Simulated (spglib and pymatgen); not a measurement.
**SnPd2 in Pnma**

```cif
data_Pd8Sn4
_chemical_formula_sum 'Sn4 Pd8'
_space_group_name_H-M_alt 'Pnma'
_space_group_IT_number 62
_space_group_name_Hall '-P 2ac 2n'
_cell_length_a 5.67275
_cell_length_b 4.36725
_cell_length_c 8.16829
_cell_angle_alpha 90.000
_cell_angle_beta 90.000
_cell_angle_gamma 90.000
loop_
_atom_site_label
_atom_site_type_symbol
_atom_site_symmetry_multiplicity
_atom_site_Wyckoff_symbol
_atom_site_fract_x
_atom_site_fract_y
_atom_site_fract_z
_atom_site_occupancy
Sn1 Sn 4 c 0.20341 0.25000 0.11271 1
Pd1 Pd 4 c 0.04943 0.25000 0.79193 1
Pd2 Pd 4 c 0.17319 0.25000 0.44104 1
```

Q: Do the factor-group analysis of the Γ-point phonons.

A: Point group mmm, 12 atoms in the primitive cell, 36 modes. Γ = 6Ag + 3B1g + 6B2g + 3B3g + 3Au + 6B1u + 3B2u + 6B3u. Acoustic: B1u + B2u + B3u. IR active: 5B1u + 2B2u + 5B3u. Raman active: 6Ag + 3B1g + 6B2g + 3B3g. Silent: 3Au. (Labels as in phonopy's character tables, standard setting.)

Structure: Materials Project mp-1851, relaxed with DFT. (spglib and pymatgen; tolerance 0.01 Å.)
